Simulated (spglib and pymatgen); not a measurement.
# Cr2H2Pb4ClO10F structure problem

Space group Pmn2₁ (No. 31); a = 7.7172 Å, b = 7.0039 Å, c = 11.9530 Å, α = 90.00°, β = 90.00°, γ = 90.00°

```tsv
atom	site	symmetry	x	y	z
Cr	2a	m..	0.0000	0.6471	0.4979
Cr	2a	m..	0.0000	0.6476	0.0019
H	4b	1	0.2959	0.1557	0.7490
Pb	4b	1	0.2503	0.4196	0.2497
Pb	2a	m..	0.0000	0.1236	0.6011
Pb	2a	m..	0.0000	0.1240	0.9010
Cl	2a	m..	0.0000	0.0769	0.2306
O	4b	1	0.3264	0.2182	0.0109
O	4b	1	0.3258	0.2184	0.4881
O	2a	m..	0.0000	0.4916	0.6081
O	2a	m..	0.0000	0.4912	0.8922
O	4b	1	0.1884	0.2326	0.7503
O	2a	m..	0.0000	0.5271	0.3758
O	2a	m..	0.0000	0.5288	0.1241
F	2a	m..	0.5000	0.1286	0.2498
```

List the spots of the zero-order Laue zone for the beam along [112].

one of each Friedel pair, out to 0.68 1/Å (kinematic intensities, thin crystal, no double diffraction; above 0.5 % of the strongest):

```json
[
 {"hkl": "1 -1 0", "g (1/Å)": "0.193", "d (Å)": "5.186", "I (%)": "4.5"},
 {"hkl": "1 1 -1", "g (1/Å)": "0.210", "d (Å)": "4.758", "I (%)": "9.4"},
 {"hkl": "0 2 -1", "g (1/Å)": "0.298", "d (Å)": "3.361", "I (%)": "100"},
 {"hkl": "2 -2 0", "g (1/Å)": "0.386", "d (Å)": "2.593", "I (%)": "1.7"},
 {"hkl": "2 2 -2", "g (1/Å)": "0.420", "d (Å)": "2.379", "I (%)": "7.4"},
 {"hkl": "3 -1 -1", "g (1/Å)": "0.422", "d (Å)": "2.367", "I (%)": "4.8"},
 {"hkl": "3 1 -2", "g (1/Å)": "0.447", "d (Å)": "2.239", "I (%)": "5.2"},
 {"hkl": "1 -3 1", "g (1/Å)": "0.455", "d (Å)": "2.197", "I (%)": "11"},
 {"hkl": "1 3 -2", "g (1/Å)": "0.478", "d (Å)": "2.093", "I (%)": "1.1"},
 {"hkl": "4 0 -2", "g (1/Å)": "0.545", "d (Å)": "1.836", "I (%)": "12"},
 {"hkl": "3 -3 0", "g (1/Å)": "0.578", "d (Å)": "1.729", "I (%)": "6.4"},
 {"hkl": "4 -2 -1", "g (1/Å)": "0.598", "d (Å)": "1.673", "I (%)": "34"},
 {"hkl": "3 3 -3", "g (1/Å)": "0.631", "d (Å)": "1.586", "I (%)": "8.9"},
 {"hkl": "2 -4 1", "g (1/Å)": "0.633", "d (Å)": "1.580", "I (%)": "27"},
 {"hkl": "4 2 -3", "g (1/Å)": "0.643", "d (Å)": "1.556", "I (%)": "1.5"},
 {"hkl": "2 4 -3", "g (1/Å)": "0.676", "d (Å)": "1.480", "I (%)": "15"}
]
```

Coordinates from mp-1226437 of the Materials Project (computed, not measured). (spglib and pymatgen; tolerance 0.01 Å.)
